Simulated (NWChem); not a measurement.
```
           SMILES  formula  geometry optimised at
-  --------------  -------  ---------------------
A         CS[Se]S  CH4S2Se          PBE0/def2-SVP
B    C[S][Cd][SH]  CH4CdS2          PBE0/def2-SVP
C      [SiH2](O)C   CH6OSi          PBE0/def2-SVP
D  [OH][ZrH2][OH]   ZrH4O2          PBE0/def2-SVP
```

Rank by vertical ionisation energy (ΔSCF), lowest first, as NWChem gives it at CAM-B3LYP/def2-SVP; def2 core potentials past Kr. Flexible species stand in one conformer each, which need not be the lowest.

B (8.75 eV), A (9.01 eV), D (10.01 eV), C (10.76 eV)
